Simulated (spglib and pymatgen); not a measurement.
```cif
data_O32Rb4Sc4W8
_chemical_formula_sum 'Rb4 Sc4 W8 O32'
_space_group_name_H-M_alt 'C2/c'
_space_group_IT_number 15
_space_group_name_Hall '-C 2yc'
_cell_length_a 10.91725
_cell_length_b 10.25892
_cell_length_c 7.38976
_cell_angle_alpha 90.000
_cell_angle_beta 130.366
_cell_angle_gamma 90.000
loop_
_space_group_symop_operation_xyz
  'x, y, z'
  '-x, -y, -z'
  '-x, y, -z+1/2'
  'x, -y, z+1/2'
  'x+1/2, y+1/2, z'
  '-x+1/2, -y+1/2, -z'
  '-x+1/2, y+1/2, -z+1/2'
  'x+1/2, -y+1/2, z+1/2'
loop_
_atom_site_label
_atom_site_type_symbol
_atom_site_symmetry_multiplicity
_atom_site_Wyckoff_symbol
_atom_site_fract_x
_atom_site_fract_y
_atom_site_fract_z
_atom_site_occupancy
Rb1 Rb 4 e 0.00000 0.19879 0.75000 1
Sc1 Sc 4 e 0.00000 0.21960 0.25000 1
W1 W 8 f 0.19689 0.49360 0.20882 1
O1 O 8 f 0.31219 0.06881 0.06243 1
O2 O 8 f 0.19494 0.15219 0.60701 1
O3 O 8 f 0.01212 0.38498 0.45209 1
O4 O 8 f 0.13424 0.09809 0.20376 1
```

**Question.** List the strongest reflections for Cu Kα radiation (λ = 1.54184 Å).

**Answer.** Simulated powder pattern, Cu Kα, λ = 1.54184 Å (kinematic, ideal powder, no thermal factors, no anomalous dispersion; the 30 strongest lines at most, above 1 %, up to 2θ = 90°):

| 2θ (°) | d (Å) | I/Imax (%) | hkl |
|---|---|---|---|
| 13.71 | 6.461 | 27 | (110) |
| 17.29 | 5.129 | 68 | (020) |
| 21.36 | 4.159 | 16 | (200) |
| 24.10 | 3.692 | 27 | (-2 0 2) |
| 27.61 | 3.231 | 95 | (220) |
| 28.19 | 3.165 | 22 | (-3 1 2) |
| 28.22 | 3.163 | 26 | (130) |
| 29.82 | 2.997 | 100 | (-2 2 2) |
| 31.79 | 2.815 | 36 | (002) |
| 33.05 | 2.710 | 22 | (-4 0 2) |
| 33.48 | 2.677 | 34 | (310) |
| 34.99 | 2.565 | 17 | (040) |
| 36.40 | 2.468 | 12 | (022)+(-3 3 1) |
| 41.36 | 2.183 | 11 | (240) |
| 41.95 | 2.154 | 14 | (330) |
| 42.44 | 2.130 | 13 | (-5 1 2) |
| 42.94 | 2.106 | 12 | (-2 4 2) |
| 47.99 | 1.896 | 20 | (042) |
| 48.28 | 1.885 | 22 | (132) |
| 48.89 | 1.863 | 13 | (-4 4 2) |
| 49.37 | 1.846 | 15 | (-4 0 4) |
| 49.64 | 1.837 | 22 | (-5 3 2) |
| 52.39 | 1.747 | 11 | (-3 5 2)+(-2 4 3) |
| 55.73 | 1.649 | 18 | (350) |
| 56.00 | 1.642 | 12 | (510) |
| 56.69 | 1.624 | 19 | (-2 2 4) |
| 60.87 | 1.522 | 9.9 | (312) |
| 61.93 | 1.498 | 11 | (-4 4 4) |
| 62.04 | 1.496 | 14 | (530) |
| 62.13 | 1.494 | 12 | (-7 1 4) |

Structure: Materials Project mp-1209239, relaxed with DFT. (spglib and pymatgen; tolerance 0.01 Å.)
